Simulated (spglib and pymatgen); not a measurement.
## Ca2CuIrO6: one structure

```yaml
crystal:
  lattice:
    - [5.42090, 0.00000, 0.00000]
    - [0.00000, 5.63421, 0.00000]
    - [-5.40095, 0.00000, 7.69454]
  atoms:
    - { symbol: Ca, position: [0.73518, 0.56047, 0.24998] }
    - { symbol: Ca, position: [0.26482, 0.43953, 0.75002] }
    - { symbol: Ca, position: [0.26482, 0.06047, 0.25002] }
    - { symbol: Ca, position: [0.73518, 0.93953, 0.74998] }
    - { symbol: Cu, position: [0.00000, 0.00000, 0.50000] }
    - { symbol: Cu, position: [0.00000, 0.50000, 0.00000] }
    - { symbol: Ir, position: [0.50000, 0.00000, 0.00000] }
    - { symbol: Ir, position: [0.50000, 0.50000, 0.50000] }
    - { symbol: O, position: [0.15717, 0.03410, 0.75728] }
    - { symbol: O, position: [0.84283, 0.96590, 0.24272] }
    - { symbol: O, position: [0.84283, 0.53410, 0.74272] }
    - { symbol: O, position: [0.15717, 0.46590, 0.25728] }
    - { symbol: O, position: [0.74186, 0.30833, 0.44928] }
    - { symbol: O, position: [0.25814, 0.69167, 0.55072] }
    - { symbol: O, position: [0.25814, 0.80833, 0.05072] }
    - { symbol: O, position: [0.74186, 0.19167, 0.94928] }
    - { symbol: O, position: [0.36679, 0.29046, 0.05303] }
    - { symbol: O, position: [0.63321, 0.70954, 0.94697] }
    - { symbol: O, position: [0.63321, 0.79046, 0.44697] }
    - { symbol: O, position: [0.36679, 0.20954, 0.55303] }
```

Task: Give it as an XYZ file.

Result: 
```xyz
20
Lattice="5.4209 0.0000 0.0000 0.0000 5.6342 0.0000 -5.4010 0.0000 7.6945" Properties=species:S:1:pos:R:3 pbc="T T T"
Ca     2.6352     3.1578     1.9235
Ca    -2.6153     2.4764     5.7711
Ca     0.0852     0.3407     1.9238
Ca    -0.0653     5.2935     5.7707
Cu    -2.7005     0.0000     3.8473
Cu     0.0000     2.8171     0.0000
Ir     2.7104     0.0000     0.0000
Ir     0.0100     2.8171     3.8473
O     -3.2380     0.1921     5.8269
O      3.2580     5.4421     1.8676
O      0.5575     3.0092     5.7149
O     -0.5376     2.6250     1.9797
O      1.5950     1.7372     3.4570
O     -1.5751     3.8970     4.2375
O      1.1254     4.5543     0.3903
O     -1.1055     1.0799     7.3043
O      1.7019     1.6365     0.4080
O     -1.6820     3.9977     7.2865
O      1.0185     4.4536     3.4392
O     -0.9986     1.1806     4.2553
```

Coordinates from mp-1375998 of the Materials Project (computed, not measured). (spglib and pymatgen; tolerance 0.01 Å.)
